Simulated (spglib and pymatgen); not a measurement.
Sr2H6Os in Fm-3m

```cif
data_H24Os4Sr8
_chemical_formula_sum 'Sr8 H24 Os4'
_space_group_name_H-M_alt 'Fm-3m'
_space_group_IT_number 225
_space_group_name_Hall '-F 4 2 3'
_cell_length_a 7.62456
_cell_length_b 7.62456
_cell_length_c 7.62456
_cell_angle_alpha 90.000
_cell_angle_beta 90.000
_cell_angle_gamma 90.000
loop_
_atom_site_label
_atom_site_type_symbol
_atom_site_symmetry_multiplicity
_atom_site_Wyckoff_symbol
_atom_site_fract_x
_atom_site_fract_y
_atom_site_fract_z
_atom_site_occupancy
Sr1 Sr 8 c 0.25000 0.25000 0.25000 1
H1 H 24 e 0.00000 0.00000 0.22615 1
Os1 Os 4 a 0.00000 0.00000 0.00000 1
```

**Question.** Do the factor-group analysis of the Γ-point phonons.

**Answer.** Point group m-3m, 9 atoms in the primitive cell, 27 modes. Γ = A1g + Eg + T1g + 2T2g + 4T1u + T2u. Acoustic: T1u. IR active: 3T1u. Raman active: A1g + Eg + 2T2g. Silent: T1g + T2u. (Labels as in phonopy's character tables, standard setting.)

Structure: Materials Project mp-1078677, relaxed with DFT. By spglib and pymatgen, symprec 0.01 Å.
